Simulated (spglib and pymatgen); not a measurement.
Ca$_{2}$CuO$_{3}$: a form to analyse

The cell below is in an arbitrary setting: basis, origin, orientation and order of atoms are not standard.

```
Ca2CuO3
1.0
   -1.62750     1.89408     6.06768
    1.62750     1.89408     6.06768
   -1.62750     1.89408    -6.06768
Ca Cu O
2 1 3
Direct
  0.41693   0.02142   0.48249
  0.11859   0.02142   0.78083
  0.76776   0.02142   0.13166
  0.92773   0.02142   0.97169
  0.76776   0.52142   0.63166
  0.60779   0.02142   0.29163
```

Question: What is the symmetry of this crystal? Give space group, standard cell and sites.

Answer: Orthorhombic, point group mmm, Pearson symbol oI12; the primitive cell holds 6 atoms. Sites, in one of the equivalent choices of origin:

Space group Immm (No. 71); a = 3.2550 Å, b = 3.7881 Å, c = 12.1354 Å, α = β = γ = 90.00°

```tsv
atom	site	symmetry	x	y	z
Ca	4j	mm2	0.5000	0.0000	0.1492
Cu	2d	mmm	0.0000	0.5000	0.0000
O	2a	mmm	0.0000	0.0000	0.0000
O	4j	mm2	0.0000	0.5000	0.1600
```

Structure: Materials Project mp-5869, relaxed with DFT. By spglib and pymatgen, symprec 0.01 Å.
